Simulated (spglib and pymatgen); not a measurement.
Simulated powder pattern, Cu Kα, λ = 1.54184 Å (kinematic, ideal powder, no thermal factors, no anomalous dispersion; the 14 strongest lines at most, above 1 %, up to 2θ = 90°):

| 2θ (°) | I/Imax (%) |
|---|---|
| 14.97 | 33 |
| 17.30 | 99 |
| 24.57 | 100 |
| 28.89 | 23 |
| 35.02 | 92 |
| 39.31 | 51 |
| 43.24 | 46 |
| 50.36 | 60 |
| 53.65 | 26 |
| 56.81 | 20 |
| 62.81 | 20 |
| 68.51 | 23 |
| 76.67 | 15 |
| 84.56 | 26 |

Question: Pick the candidate that matches the pattern.
A. K2LuCuCl6, Fm-3m (No. 225), a = b = c = 10.2493 Å, α = β = γ = 90.00°
B. K4Cu4Cl10O, C2/c (No. 15), a = 14.6631 Å, b = 14.8872 Å, c = 8.9124 Å, α = γ = 90.00°, β = 104.03°
C. K2InCuCl6, Fm-3m (No. 225), a = b = c = 10.1743 Å, α = β = γ = 90.00°
D. KRb2LuCl6, Fm-3m (No. 225), a = b = c = 11.1493 Å, α = β = γ = 90.00°

Answer: A, K2LuCuCl6, Fm-3m (No. 225), a = b = c = 10.2493 Å, α = β = γ = 90.00°

Other candidates: KRb2LuCl6, DFT-relaxed, Materials Project mp-1114035; K4Cu4Cl10O, DFT-relaxed, Materials Project mp-561512; K2InCuCl6, DFT-relaxed, Materials Project mp-1112383.

The structure is the DFT-relaxed one (GGA, GGA+U or r2SCAN) of Materials Project entry mp-1112229. By spglib and pymatgen, symprec 0.01 Å.
